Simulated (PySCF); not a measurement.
Gas-phase reaction: 2 GaNH₂ + 5 O ⇌ Ga₂O + N₂ + 2 H₂O₂

Energies from PySCF, thermal terms from the rigid-rotor harmonic-oscillator model, ideal gas at 1 bar. † marks an energy on the PBE0/def2-TZVP geometry and frequencies; other levels use their own. 6-31G* has spherical d functions here. Open shells (unrestricted): O (multiplicity 3); the rest are closed-shell singlets. Spin-orbit splitting is ignored; it lowers the true energy and changes the entropy of O. Ga: all electrons, no relativistic terms. GaNH₂: computed as isolated molecules; such fragments, hydroxides, amides, oligomers or adducts are transient or little studied in the gas.

PBE0/def2-SVP† gives ΔH°(298 K) = -1723 kJ.

Q: What do HF/6-31G*, PBE0/def2-TZVP, HF/def2-TZVP† give?

A: HF/6-31G*: -635 kJ; PBE0/def2-TZVP: -1723 kJ; HF/def2-TZVP†: -692 kJ. For scale, ΔH°(298 K) is -1723 kJ at this level, -1782 kJ at ωB97M-V/def2-TZVP†, and runs from -3466 to -635 kJ over the 19 levels computed.
